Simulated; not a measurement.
# What K3AuS (built on the sites of a database entry of K3AuO) distorts into, part 2 of 2

Wanted: the energy along a soft mode of K3AuS (built on the sites of a database entry of K3AuO) and the structure at the end.

DFT PBEsol, scalar-relativistic, plane waves, PAW.

So far, highest frequency on the path or at a solved wavevector (cm⁻¹): step 2 (response at finite wavevector) 262. Also lowest frequency on the path (cm⁻¹): step 2 -53.3.

The structure was built from a prototype and need not be the compound's stable phase.

## Step 6: Relaxing from the distorted cell

Starting from the lowest point found, all atoms and the cell are let go, so that strain and other modes of the same symmetry can join in.

File input.yaml:

```yaml
crystal:
  lattice:
    - [-5.9119141002, 0.0, 0.0]
    - [0.0, -5.9119141002, -5.9119141002]
    - [0.0, -5.9119141002, 5.9119141002]
  atoms:
    - { symbol: K, position: [0.5, 0.1992550137, 0.1992550137] }
    - { symbol: K, position: [0.5, 0.8007449863, 0.8007449863] }
    - { symbol: K, position: [0.0, 0.0, 0.5] }
    - { symbol: K, position: [0.0, 0.5, 0.0] }
    - { symbol: K, position: [0.5, 0.3007449863, 0.6992550137] }
    - { symbol: K, position: [0.5, 0.6992550137, 0.3007449863] }
    - { symbol: Au, position: [0.0, 0.5, 0.5] }
    - { symbol: Au, position: [0.0, 0.0, 0.0] }
    - { symbol: S, position: [0.5, 0.0, 0.5] }
    - { symbol: S, position: [0.5, 0.5, 0.0] }
kpoints:
  mp_grid: { grid: [4, 4, 4] }
hamiltonian:
  xc: pbesol
scf:
  occupations: { method: fixed }
output:
  forces: true
  stress: true
  eigenvalues: true
relax:
  adjacent_minimum: "off"
  f_tol: 0.002
  max_steps: 120
  cell: { stress_tol: 0.03 }
```

Command:

```bash
dft run input.yaml --threads 8 --pin off --max-ram 14336MiB --backend cpu --events-out ev --progress --plain --runs-dir out
```

Numbers of over 12 decimals in the logs are rounded to 6 here.

What it wrote:

```text
[...]
Crystal: 10 atoms, lattice volume = 413.251 Å³
Basis set: ecut = 420 eV, 8035 PW (Γ), exchange–correlation on 80×120×120 points (8 copies of the dense FFT grid, shifted against one another)
Bands: 63, of which v1, the nominal top of the filled ones, is band 52 counted from 1 (51 counted from 0)
Symmetry: 16 space group operations
[...]
k-points: 18 of 64
[...]
SCF iter   1: F=—  HF=-36885.808499 eV  |F-HF|=—  |Δ(HF+E_count)|=         —  Δρ=1.98e-3  dr2=2.08e-2  ethr=1.77e-3  ⟨swp⟩=4.9  Hψ=3428  notcnv=0  defer=155
[...]
SCF iter   7: F=-36885.810706 eV  HF=-36885.810706 eV  |F-HF|=1.17e-7  |Δ(HF+E_count)|=   1.91e-6  Δρ=2.62e-6  dr2=5.24e-8  ethr=9.62e-11  ⟨swp⟩=15.1  Hψ=7537  notcnv=0
SCF 1 converged in 7 iterations: F = -36885.810706 eV  dr2 = 5.24e-8
[...]
relax step   1: F+E_penalty+E_count = -36885.81070629 eV  Δ(F+E_penalty+E_count) = +0.000e0 eV  max|allowed force component| = 1.210e-1 eV/Å  Δτ_max = 0.0000 Å  P = -0.331 GPa  Ω = 413.251 Å³  (7 SCF iters, dr2 threshold 1.00e-7 eV, accepted)
Crystal: 10 atoms, lattice volume = 408.475 Å³
Basis set: ecut = 420 eV, 7891 PW (Γ), exchange–correlation on 80×120×120 points (8 copies of the dense FFT grid, shifted against one another)
[...]
iter 1 solved again at ethr=3.49e-5 eV; its pass at ethr=3.10e-3 eV (dr2=3.62e-2 eV) is discarded
[...]
SCF iter   6: F=-36885.859036 eV  HF=-36885.859036 eV  |F-HF|=8.20e-8  |Δ(HF+E_count)|=   5.11e-6  Δρ=9.76e-6  dr2=6.63e-7  ethr=8.80e-10  ⟨swp⟩=13.2  Hψ=6062  notcnv=0
SCF 2 converged in 6 iterations: F = -36885.859036 eV  dr2 = 6.63e-7
relax step   2: F+E_penalty+E_count = -36885.85903567 eV  Δ(F+E_penalty+E_count) = -4.833e-2 eV  max|allowed force component| = 1.202e-1 eV/Å  Δτ_max = 0.0689 Å  P = -0.273 GPa  Ω = 408.475 Å³  energy of the carried Pulay correction = +1.055e-4 eV  (6 SCF iters, dr2 threshold 9.15e-7 eV, accepted)
Crystal: 10 atoms, lattice volume = 395.831 Å³
Basis set: ecut = 420 eV, 7739 PW (Γ), exchange–correlation on 80×120×120 points (8 copies of the dense FFT grid, shifted against one another)
[...]
SCF iter   7: F=-36885.958114 eV  HF=-36885.958113 eV  |F-HF|=6.97e-7  |Δ(HF+E_count)|=   2.31e-6  Δρ=6.89e-6  dr2=3.06e-7  ethr=8.68e-10  ⟨swp⟩=15.4  Hψ=6314  notcnv=0
SCF 3 converged in 7 iterations: F = -36885.958114 eV  dr2 = 3.06e-7
relax step   3: F+E_penalty+E_count = -36885.95811391 eV  Δ(F+E_penalty+E_count) = -9.908e-2 eV  max|allowed force component| = 6.659e-2 eV/Å  Δτ_max = 0.1962 Å  P = -0.133 GPa  Ω = 395.831 Å³  energy of the carried Pulay correction = +3.908e-4 eV  (7 SCF iters, dr2 threshold 9.03e-7 eV, accepted)
[...]
relax step   4: F+E_penalty+E_count = -36885.97362089 eV  Δ(F+E_penalty+E_count) = -1.551e-2 eV  max|allowed force component| = 7.211e-2 eV/Å  Δτ_max = 0.1953 Å  P = -0.022 GPa  Ω = 383.903 Å³  energy of the carried Pulay correction = +6.682e-4 eV  (7 SCF iters, dr2 threshold 2.77e-7 eV, accepted)
[...]
relax step   5: F+E_penalty+E_count = -36885.98207063 eV  Δ(F+E_penalty+E_count) = -8.450e-3 eV  max|allowed force component| = 1.140e-2 eV/Å  Δτ_max = 0.0833 Å  P = +0.014 GPa  Ω = 386.374 Å³  energy of the carried Pulay correction = +6.100e-4 eV  (7 SCF iters, dr2 threshold 3.25e-7 eV, accepted)
[...]
relax step   6: F+E_penalty+E_count = -36885.98241905 eV  Δ(F+E_penalty+E_count) = -3.484e-4 eV  max|allowed force component| = 1.006e-3 eV/Å  Δτ_max = 0.0126 Å  P = +0.000 GPa  Ω = 386.145 Å³  energy of the carried Pulay correction = +6.154e-4 eV  (7 SCF iters, dr2 threshold 8.13e-9 eV, accepted)
[...]
relax step   7: F+E_penalty+E_count = -36885.98243345 eV  Δ(F+E_penalty+E_count) = -1.441e-5 eV  max|allowed force component| = 3.122e-4 eV/Å  Δτ_max = 0.0022 Å  P = -0.000 GPa  Ω = 386.047 Å³  energy of the carried Pulay correction = +6.177e-4 eV  (8 SCF iters, accepted)
Basis set: ecut = 420 eV, 7531 PW (Γ), exchange–correlation on 80×108×108 points (8 copies of the dense FFT grid, shifted against one another)
[...]
SCF iter   6: F=-36885.981752 eV  HF=-36885.981752 eV  |F-HF|=0.00e0  |Δ(HF+E_count)|=  1.46e-11  Δρ=3.51e-8  dr2=7.79e-12  ethr=1.00e-12  ⟨swp⟩=16.3  Hψ=6680  notcnv=0
SCF 8 converged in 6 iterations: F = -36885.981752 eV  dr2 = 7.79e-12
relax step   8: F+E_penalty+E_count = -36885.98175176 eV  Δ(F+E_penalty+E_count) = +6.817e-4 eV  max|allowed force component| = 3.131e-4 eV/Å  Δτ_max = 0.0000 Å  P = +0.000 GPa  Ω = 386.047 Å³  stress off target by 3.74e-3 GPa  SCF on the basis re-selected at this cell (its energy is not comparable with the rows above)  (6 SCF iters)
basis re-selected at this cell: Δ(F+E_penalty+E_count) = +6.817e-4 eV, ΔP = +0.001 GPa vs the last step (what re-selecting the basis moved, of the pressure what is left beyond the Pulay correction that the steps carried, after the strain that the cell walked since its last selection, with what the two solves' SCF thresholds leave and, on support functions, any second-order correction that the steps lacked; it is no measure of the basis error at this ecutwfc). The dense FFT grid was sized anew with the basis: this SCF ran on 40×54×54 points, the steps before it on 40×60×60, so part of this shift can come from that change (see relax.cell in the input reference). [rest of the remark cut]
SCF converged after 6 iterations
Free energy (F): -36885.981752 eV
[...]
Internal energy: -36885.981752 eV  (E = F + TS)
E sigma→0 (E₀):  -36885.981752 eV
Fermi energy:    2.951007 eV
[...]
--- Forces (eV/Å), atoms counted from 1 ---
  atom   1  K     -0.00000000    -0.00031309    -0.00000000
  atom   2  K      0.00000000     0.00031309     0.00000000
  atom   3  K      0.00000000     0.00000000     0.00000000
  atom   4  K     -0.00000000    -0.00000000     0.00000000
  atom   5  K     -0.00000000     0.00000000     0.00031309
  atom   6  K      0.00000000    -0.00000000    -0.00031309
  atom   7  Au     0.00000000     0.00000000     0.00000000
  atom   8  Au    -0.00000000     0.00000000     0.00000000
  atom   9  S      0.00000000    -0.00000000     0.00000000
  atom  10  S     -0.00000000    -0.00000000     0.00000000
  max |Σ_I F_I| component: 6.30e-19 eV/Å
--- Stress (GPa, compression-positive) ---
        0.003738      -0.000000       0.000000
       -0.000000      -0.001715      -0.000000
        0.000000      -0.000000      -0.001715
  P = ⅓ Tr σ = 0.0001 GPa (0.001 kbar)
--- Band table (eV; the first three rows and the last of 18) ---
  k-point 0: bands = [... 48 lower, 2.8383, 2.8383, 2.9047, 2.9510, 5.5184, 5.5184, 6.4422, 6.7051, ... 7 higher]
  k-point 1: bands = [... 48 lower, 2.7709, 2.8072, 2.9165, 2.9494, 5.3603, 5.5929, 6.1047, 6.3525, ... 7 higher]
  k-point 2: bands = [... 48 lower, 2.7036, 2.7036, 2.9382, 2.9382, 5.4251, 5.4251, 5.8564, 5.8564, ... 7 higher]
  k-point 17: bands = [... 48 lower, 2.1867, 2.1867, 2.8065, 2.8065, 5.3981, 5.3981, 5.5298, 5.5298, ... 7 higher]
--- Relaxed structure (7 steps of the walk, 7 accepted, 1 SCFs on fresh bases) ---
  F+E_penalty+E_count = -36885.98175176 eV   max|allowed force component| = 3.131e-4 eV/Å   (the final SCF, on the basis selected at the relaxed cell)
  cell:  # Å, volume = 386.0472 Å³
    - [-5.962108, 0, 0]
    - [0, -5.689909, -5.689909]
    - [0, -5.689909, 5.689909]
  atoms:
    - { symbol: K, position: [0.5, 0.166109, 0.166109] }
    - { symbol: K, position: [0.5, 0.833891, 0.833891] }
    - { symbol: K, position: [0, 0.0, 0.5] }
    - { symbol: K, position: [0, 0.5, 0.0] }
    - { symbol: K, position: [0.5, 0.333891, 0.666109] }
    - { symbol: K, position: [0.5, 0.666109, 0.333891] }
    - { symbol: Au, position: [0, 0.5, 0.5] }
    - { symbol: Au, position: [0, 3.3744265622970403e-19, -5.721853736068895e-19] }
    - { symbol: S, position: [0.5, 0.0, 0.5] }
    - { symbol: S, position: [0.5, 0.5, 0.0] }
```

Wall time 59 s (8 threads of Arm Neoverse N1, shared host); peak memory 1.5 GiB; 7.6 min of CPU time.

Step by step:

```csv
step,energy less that of the first step (eV),largest force component (eV/Å),pressure (GPa),volume (Å³)
1,0.0000,0.1210,-0.33,413.25
2,-0.0483,0.1202,-0.27,408.47
3,-0.1474,0.0666,-0.13,395.83
4,-0.1629,0.0721,-0.02,383.90
5,-0.1714,0.0114,0.01,386.37
6,-0.1717,0.0010,0.00,386.15
7,-0.1717,0.0003,0.00,386.05
8*,-0.1710,0.0003,0.00,386.05
```

Relaxation steps marked * repeat the geometry before them on a plane-wave basis chosen anew for their cell, so energy and pressure can jump there.

Forces are held to the 16 operations that the run works with; a distortion that breaks them can't arise in this run.

```csv
cell as run,before,after,change
a (Å),5.912,5.962,+0.8 %
b (Å),8.361,8.047,-3.8 %
c (Å),8.361,8.047,-3.8 %
volume (Å³/atom),41.33,38.60,-6.6 %
```

The atoms that moved most (Å, as changes of fractional coordinates times the final cell):

```csv
atom,dx,dy,dz,length
K2,0.000,-0.377,0.000,0.377
K6,0.000,0.000,0.377,0.377
K5,0.000,0.000,-0.377,0.377
K1,0.000,0.377,0.000,0.377
```

The relaxed structure:

```cif
data_structure
_symmetry_space_group_name_H-M 'P 1'
_symmetry_Int_Tables_number 1
_cell_length_a 5.9621
_cell_length_b 8.0467
_cell_length_c 8.0467
_cell_angle_alpha 90.000
_cell_angle_beta 90.000
_cell_angle_gamma 90.000
_cell_volume 386.05
loop_
_atom_site_label
_atom_site_type_symbol
_atom_site_fract_x
_atom_site_fract_y
_atom_site_fract_z
_atom_site_occupancy
K1 K 0.50000 0.16611 0.16611 1
K2 K 0.50000 0.83389 0.83389 1
K3 K 0.00000 0.00000 0.50000 1
K4 K 0.00000 0.50000 0.00000 1
K5 K 0.50000 0.33389 0.66611 1
K6 K 0.50000 0.66611 0.33389 1
Au7 Au 0.00000 0.50000 0.50000 1
Au8 Au 0.00000 0.00000 0.00000 1
S9 S 0.50000 0.00000 0.50000 1
S10 S 0.50000 0.50000 0.00000 1
```

Numbers from this step:

```
pressure          : 1.03e-4 GPa
gap on the k-mesh : 1.604 eV
volume per atom   : 38.60 Å³
```

The distorted start has space group P4/mbm; the relaxation ends in P4/mbm.

## Step 7: The phases reached

The phases reached along the modes that were followed are set side by side.

Energies are those of the first relaxation, on the mesh of the frozen mode; space group, volume and gap are those of the last relaxation. Phases, by row:

```csv
mode frozen in,space group,energy from parent (meV/atom),volume (Å³/atom),gap on mesh (eV),lowest zone-centre optical mode (cm⁻¹),largest shift (Å)
parent,Pm-3m,0,41.33,1.661,–,–
"q = (-0.5, -0.5, -0.5), 53i cm⁻¹",I4/mcm,-39.06,38.61,1.604,–,0.954
"q = (-0.5, -0.5, -0.5), 53i cm⁻¹",R-3c,-45.81,38.69,1.631,–,0.848
"q = (-0.5, -0.5, -0.5), 53i cm⁻¹",Imma,-51.6,38.79,1.588,–,1.009
"q = (0, -0.5, -0.5), 53i cm⁻¹",P4/mbm,-38.62,38.6,1.604,–,0.955
```

## Step 8: Outcome

| Property | Result |
| --- | --- |
| unstable mode of the parent | q = (0, -0.5, -0.5), 53i cm⁻¹ |
| depth at the lowest point sampled | 21.5 meV/atom |
| largest atomic shift at that point | 0.6 Å |
| space group reached (within 0.01 Å) | P4/mbm |
| energy gained over the parent (first relaxation, on the mesh of the frozen mode) | 38.6 meV/atom |
| volume per atom, phase reached | 38.6 Å³ |
| gap on the k-mesh, phase reached | 1.60 eV |

What this shows: Along this mode the structure falls into P4/mbm, 38.6 meV/atom below the parent. At the parent's cell the well is 21.51 meV/atom deep on the steps tried, with its lowest point at a shift of 0.6 Å. That is the last step tried, so the steps alone don't bracket the bottom of the well. Relaxing atoms and cell changes the gain by +17.10 meV/atom against the lowest step (energies at zero smearing). The modes of the phase reached were not computed on this path. Of the 4 patterns followed to their end from this parent, this one ends 13.0 meV/atom above the lowest, Imma. Another end point lies within 1 meV/atom; how such a difference moves with mesh and cutoff was not tested. Each path keeps the symmetry of its pattern, so a lower phase may lie along a pattern not tried. Spin-orbit coupling is left out, which can matter for the heavy elements here. The starting cell was built on a prototype and not taken from a measurement, so the phase need not exist.

[Logs are printed without paths, hosts, clocks, repeated set-up lines and the standing remarks that a program may print on its own settings, such as how far it seeks lower states.]

[Hosts, paths, dates, database ids (printed as entryN), source tags and the programs' standing remarks are cut or masked in the printed files.]
